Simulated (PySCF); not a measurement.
Gas-phase reaction: SiF₄.NH₃ + 3 H₂SiNH = 4 NH₂ + 4 SiHF

Method: PySCF energies (xtb for GFN2) plus ideal-gas RRHO corrections (1 bar). † marks an energy on the PBE0/def2-TZVP geometry and frequencies; other levels use their own. MP2 and CCSD(T) freeze the core. 6-31G* has spherical d functions here. Open shells (unrestricted): NH₂ (multiplicity 2); the rest are closed-shell singlets. GFN2 has no spin-polarisation term. B3LYP is the form with VWN-RPA correlation. Adducts (SiF₄.NH₃) have no counterpoise correction, and HF, PBE, BLYP, B3LYP and PBE0 lack dispersion. SiF₄.NH₃, H₂SiNH, SiHF: computed as isolated molecules; such fragments, hydroxides, amides, oligomers or adducts are transient or little studied in the gas. MP2 isn't extrapolated to the basis-set limit. CCSD(T) isn't extrapolated to the basis-set limit. Warning, large T1 diagnostic: H₂SiNH (CCSD(T)/def2-SVP†).

```json
[
 {"level": "B3LYP/6-31G*", "ΔH°(298 K), kJ": "1215"},
 {"level": "CCSD(T)/def2-SVP†", "ΔH°(298 K), kJ": "?"},
 {"level": "GFN2-xTB", "ΔH°(298 K), kJ": "?"},
 {"level": "HF/6-31G*", "ΔH°(298 K), kJ": "?"},
 {"level": "MP2/def2-TZVPP†", "ΔH°(298 K), kJ": "1418"},
 {"level": "PBE/def2-TZVP†", "ΔH°(298 K), kJ": "1297"},
 {"level": "r2SCAN/def2-TZVP†", "ΔH°(298 K), kJ": "?"},
 {"level": "LDA/def2-TZVP†", "ΔH°(298 K), kJ": "1586"}
]
```

Task: What belongs in the gaps?

Result: 
- CCSD(T)/def2-SVP†, ΔH°(298 K), kJ: 1221
- GFN2-xTB, ΔH°(298 K), kJ: 1861
- HF/6-31G*, ΔH°(298 K), kJ: 840
- r2SCAN/def2-TZVP†, ΔH°(298 K), kJ: 1330
